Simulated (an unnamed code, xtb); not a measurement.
Molecule: SiF3, net charge 1, singlet state. 
Coordinates optimised at B3LYP-D3(BJ)/def2-TZVP (unnamed code):
```xyz
4

F      1.5222    -0.0245     0.0267
Si     0.0000     0.0000     0.0000
F     -0.7399     1.3307    -0.0084
F     -0.7822    -1.3062    -0.0183
```
Charge +1, spin multiplicity 1.

Harmonic wavenumbers from GFN2-xTB (xtb, at its own minimum), cm⁻¹: 189, 189, 305, 864, 1199, 1199.

**Question.** Give the harmonic wavenumbers at B3LYP-D3(BJ)/def2-TZVP (unnamed code, finite differences of forces, unscaled).

**Answer.** 308, 308, 346, 851, 1187, 1187 cm⁻¹. Zero-point energy 6.0 kcal/mol.

**Question.** From these and the geometry, give the ideal-gas thermochemistry at 298.15 K and 1 atm (rigid rotor, harmonic oscillator).

**Answer.** Point group D3h, rotational symmetry number 6. Rotational constants 7.65, 7.65, 3.825 GHz. S(trans) 39.24, S(rot) 21.22, S(vib) 4.19, S(elec, spin only) 0.00, S 64.6 cal/(mol K). H(298) - H(0) 3.18 kcal/mol; G - E(el) -10.1 kcal/mol.
